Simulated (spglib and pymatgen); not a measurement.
Simulated powder pattern, Co Kα, λ = 1.79026 Å (kinematic, ideal powder, no thermal factors, no anomalous dispersion; the 14 strongest lines at most, above 1 %, up to 2θ = 90°):

```json
[
 {"2θ (°)": "8.80", "I/Imax (%)": "47"},
 {"2θ (°)": "17.66", "I/Imax (%)": "8.2"},
 {"2θ (°)": "29.98", "I/Imax (%)": "38"},
 {"2θ (°)": "33.82", "I/Imax (%)": "62"},
 {"2θ (°)": "39.47", "I/Imax (%)": "100"},
 {"2θ (°)": "50.66", "I/Imax (%)": "51"},
 {"2θ (°)": "54.31", "I/Imax (%)": "21"},
 {"2θ (°)": "54.84", "I/Imax (%)": "9.4"},
 {"2θ (°)": "62.31", "I/Imax (%)": "11"},
 {"2θ (°)": "66.06", "I/Imax (%)": "23"},
 {"2θ (°)": "77.89", "I/Imax (%)": "21"},
 {"2θ (°)": "82.88", "I/Imax (%)": "9.0"},
 {"2θ (°)": "84.34", "I/Imax (%)": "9.8"},
 {"2θ (°)": "87.73", "I/Imax (%)": "22"}
]
```

Q: Pick the candidate that matches the pattern.
A) TbGaI, P-3m1 (No. 164), a = b = 4.1842 Å, c = 11.6625 Å, α = β = 90.00°, γ = 120.00°
B) Tb2GaNi2, Immm (No. 71), a = 4.1844 Å, b = 5.3164 Å, c = 8.2109 Å, α = β = γ = 90.00°
C) TbGaAu, C2/m (No. 12), a = 10.4444 Å, b = 4.4594 Å, c = 7.1469 Å, α = γ = 90.00°, β = 131.77°
D) Tb2Ga3Cu, P3m1 (No. 156), a = b = 4.3422 Å, c = 7.2668 Å, α = β = 90.00°, γ = 120.00°

A: A, TbGaI, P-3m1 (No. 164), a = b = 4.1842 Å, c = 11.6625 Å, α = β = 90.00°, γ = 120.00°

Other candidates: Tb2GaNi2, DFT-relaxed, Materials Project mp-1207034; TbGaAu, DFT-relaxed, Materials Project mp-1217530; Tb2Ga3Cu, DFT-relaxed, Materials Project mp-1217694.

The structure is the DFT-relaxed one (GGA, GGA+U or r2SCAN) of Materials Project entry mp-1025099. By spglib and pymatgen, symprec 0.01 Å.
